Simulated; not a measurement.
## Converging the k-point mesh: ZnF2 (Cmm2, 6 atoms in the cell)

```yaml
crystal:
  lattice:
    - [4.67650, 0.00000, 0.00000]
    - [0.00000, 4.67650, 0.00000]
    - [0.00000, 0.00000, 3.11435]
  atoms:
    - { symbol: Zn, position: [0.00000, 0.00000, 0.01605] }
    - { symbol: Zn, position: [0.50000, 0.50000, 0.50000] }
    - { symbol: F, position: [0.30300, 0.30300, 0.00000] }
    - { symbol: F, position: [0.80300, 0.19700, 0.50000] }
    - { symbol: F, position: [0.19700, 0.80300, 0.50000] }
    - { symbol: F, position: [0.69700, 0.69700, 0.00000] }
```

Computed with PBE (plane waves, PAW).

Base settings: basis.ecutwfc = 420 eV; kpoints.mp_grid.grid = 5 5 8; hamiltonian.xc = pbe; hamiltonian.pseudopotentials = {kind: paw} (the program's default PAW files); scf.occupations.method = fermi_dirac; scf.occupations.width = 0.01 eV.

The second cell is the first with its lattice scaled by 0.98.

Only quantities that move along the ladder and can be compared are tabulated.

The count of work is k-points × plane waves × bands × iterations; it is no time. Core times come from one kind of shared machine, to one figure; runs under 30 s give none.

The starting cell has typed, rounded lattice constants, without a prior relaxation at this level. Its lattice was rescaled by up to half a per cent. One atom was moved a little off its site on purpose. In the base run, with a pressure of about 9 GPa the cell is away from its equilibrium volume at this level. The program's pressure includes its estimate of the finite-basis (Pulay) stress.

| kpoints.mp_grid.grid | free energy less the last step's (meV/atom) | energy of the compressed cell less the first (meV/atom) | pressure (GPa) | largest difference of a force vector from the last step's (eV/Å) | gap on the mesh (eV) | count of work / last | core time / last (rough) |
|---|---|---|---|---|---|---|---|
| 1 1 2 | 72.49 | 53.36 | 8.46 | 0.127 | 3.587 | 0.0030 | – |
| 2 2 2 | 29.16 | 57.08 | 9.06 | 0.044 | 3.602 | 0.0078 | – |
| 2 2 3 | 3.37 | 54.33 | 8.58 | 0.002 | 3.605 | 0.0078 | – |
| 3 3 4 | 0.28 | 54.66 | 8.55 | 0.000 | 3.607 | 0.016 | – |
| 3 3 5 | 0.12 | 54.68 | 8.54 | 0.000 | 3.607 | 0.016 | – |
| 4 4 5 | -0.02 | 54.71 | 8.54 | 0.000 | 3.607 | 0.027 | – |
| 4 4 6 | 0.07 | 54.70 | 8.54 | 0.000 | 3.607 | 0.036 | – |
| 5 5 7 | -0.02 | 54.77 | 8.54 | 0.000 | 3.607 | 0.047 | – |
| 5 5 8 | -0.01 | 54.80 | 8.54 | 0.000 | 3.607 | 0.059 | – |
| 6 6 8 | 0.02 | 54.73 | 8.54 | 0.000 | 3.607 | 0.085 | – |
| 6 6 9 | 0.00 | 54.75 | 8.54 | 0.000 | 3.607 | 0.085 | – |
| 7 7 10 | -0.01 | 54.78 | 8.54 | 0.000 | 3.607 | 0.12 | – |
| 8 8 11 | -0.01 | 54.79 | 8.54 | 0.000 | 3.607 | 0.16 | – |
| 8 8 12 | -0.01 | 54.78 | 8.54 | 0.000 | 3.607 | 0.19 | – |
| 9 9 14 | 0.00 | 54.77 | 8.54 | 0.000 | 3.607 | 0.26 | – |
| 10 10 15 | 0.00 | 54.76 | 8.54 | 0.000 | 3.607 | 0.32 | 0.3 |
| 11 11 17 | 0.00 | 54.76 | 8.54 | 0.000 | 3.607 | 0.42 | 0.4 |
| 13 13 19 | 0.00 | 54.76 | 8.54 | 0.000 | 3.607 | 0.64 | 0.7 |
| 14 14 21 | 0.01 | 54.75 | 8.54 | 0.000 | 3.607 | 0.82 | 0.9 |
| 15 15 23 | 0.00 | 54.76 | 8.54 | 0.000 | 3.607 | 1.0 | 1 |

Coarsest kpoints.mp_grid.grid that holds the energy of the compressed cell less the first within 0.2 meV/atom of the last step, with all finer ones: 3 3 4, at 0.016 of the last step's count of work; the step before is off by 0.43 meV/atom.

Coarsest kpoints.mp_grid.grid that holds the pressure within 0.2 GPa of the last step, with all finer ones: 2 2 3, at 0.0078 of the last step's count of work; the step before is off by 0.52 GPa.

Coarsest kpoints.mp_grid.grid that holds the free energy within 2 meV/atom of the last step, with all finer ones: 3 3 4, at 0.016 of the last step's count of work; the step before is off by 3.4 meV/atom.

The energy difference between the two cells stays within 1 meV/atom of the last step's from 2 2 3 on, the total only from 3 3 4 on: much of the error is common to both cells and cancels.

Keys are those of the program.
